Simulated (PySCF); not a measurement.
Gas-phase reaction: WO3 + Cl2 ⇌ WO2Cl2 + O

Energies from PySCF, thermal terms from the rigid-rotor harmonic-oscillator model, ideal gas at 1 bar. † marks an energy on the PBE0/def2-TZVP geometry and frequencies. MP2 freezes the core. Open shells (unrestricted): O (multiplicity 3, electronic degeneracy 9); the rest are closed-shell singlets. Spin-orbit splitting is ignored; it lowers the true energy and changes the entropy of O. W: scalar-relativistic def2 core potential, no spin-orbit coupling. MP2 isn't extrapolated to the basis-set limit; its ΔH°(298 K) is -103.5 kJ in def2-SVP and -69.8 kJ in def2-TZVPP. The harmonic model lacks anharmonicity and excited electronic states, which grow with temperature; levels with a mode under 35 cm⁻¹ are left out. Soft modes under 120 cm⁻¹ make the harmonic entropy rough for WO2Cl2.

ΔH° and ΔS° at 298 K: HF/def2-TZVP† -350 kJ, -6 J/K; MP2/def2-SVP† -104 kJ, -6 J/K; PBE/def2-TZVP† -14 kJ, -6 J/K; PBE0/def2-QZVP† -80 kJ, -6 J/K; r2SCAN/def2-TZVP† -82 kJ, -6 J/K.

Q: With the heat capacities included, give log10 K (1 bar) at 500, 800, 1200, 1400, 2500 K from HF/def2-TZVP†, MP2/def2-SVP†, PBE/def2-TZVP†, PBE0/def2-QZVP†, r2SCAN/def2-TZVP†.

A: 
```csv
T (K),HF/def2-TZVP†,MP2/def2-SVP†,PBE/def2-TZVP†,PBE0/def2-QZVP†,r2SCAN/def2-TZVP†
500,36.3,10.6,1.2,8.2,8.4
800,22.8,6.7,0.8,5.2,5.3
1200,15.3,4.6,0.7,3.6,3.7
1400,13.2,4.0,0.7,3.2,3.2
2500,7.7,2.6,0.7,2.1,2.1
```
